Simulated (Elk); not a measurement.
Band structure of YMg6Cu (Amm2, 8 atoms in the cell).

```yaml
crystal:
  lattice:
    - [4.96580, 0.00000, 0.00000]
    - [0.00000, 3.18793, 5.63093]
    - [0.00000, -3.18793, 5.63093]
  atoms:
    - { symbol: Y, position: [0.00000, 0.82042, 0.82042] }
    - { symbol: Mg, position: [0.00000, 0.81876, 0.33782] }
    - { symbol: Mg, position: [0.00000, 0.33782, 0.81876] }
    - { symbol: Mg, position: [0.00000, 0.33698, 0.33698] }
    - { symbol: Mg, position: [0.50000, 0.66545, 0.18271] }
    - { symbol: Mg, position: [0.50000, 0.18271, 0.66545] }
    - { symbol: Mg, position: [0.50000, 0.16944, 0.16944] }
    - { symbol: Cu, position: [0.50000, 0.66841, 0.66841] }
```

Method of the run: Elk with PBEsol, all-electron FP-LAPW, Elk's shipped species files, default APW+lo basis.

Settings: xctype = 22; rgkmax = 7; stype = 0; swidth = 0.00734986 Ha; ngridk = 4 3 3.

The starting cell comes from a database of computed structures (which also holds hypothetical and non-ambient phases and stackings), without a prior relaxation at this level. Spin polarisation is off. Values depend on the basis (sphere radii, cutoffs, local orbitals), which need not be converged.

Levels in eV from the Fermi level, bands 41 to 48:
```
point     41     42     43     44     45     46     47    48
-----  -----  -----  -----  -----  -----  -----  -----  ----
Γ      -1.83  -1.43  -1.32  -0.93  -0.12   0.79   0.91  2.05
X      -0.80  -0.61  -0.45  -0.19   0.61   1.01   1.23  1.28
S      -0.61  -0.46  -0.07   0.42   0.56   0.60   1.15  1.66
R      -1.94  -1.50  -1.43  -1.34   0.34   1.43   1.45  2.08
A      -2.51  -2.41  -0.17   0.32   0.41   0.50   0.77  2.04
Z      -1.21  -1.09  -1.03  -1.00  -0.52  -0.47  -0.04  0.15
Y      -0.73  -0.41  -0.19   0.34   0.50   0.75   0.99  1.76
X1     -0.80  -0.61  -0.45  -0.19   0.61   1.01   1.23  1.28
A1     -2.51  -2.41  -0.17   0.32   0.41   0.50   0.77  2.04
T      -2.10  -1.49  -1.45  -1.06   0.52   1.41   1.77  2.05
```

Bands cross the Fermi level along this path, so the cell is metallic at this level.
